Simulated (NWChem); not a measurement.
```
                    SMILES   formula  geometry optimised at
-  -----------------------  --------  ---------------------
A        [C@@H]1(CC1(F)F)F    C3H3F3          PBE0/def2-SVP
B  [NH]=[W](=[O])([F])[Cl]   WNHOClF          PBE0/def2-SVP
C            FC=C=C[SiH2]F  C3H4F2Si          PBE0/def2-SVP
D           C(=C(Cl)Cl)C#C   C4H2Cl2          PBE0/def2-SVP
```

Task: Rank by dipole moment, lowest first, as NWChem gives it at TPSS/def2-SVP; def2 core potentials past Kr. Flexible species stand in one conformer each, which need not be the lowest.

Result: C (0.51 D), D (0.77 D), B (1.52 D), A (1.90 D)
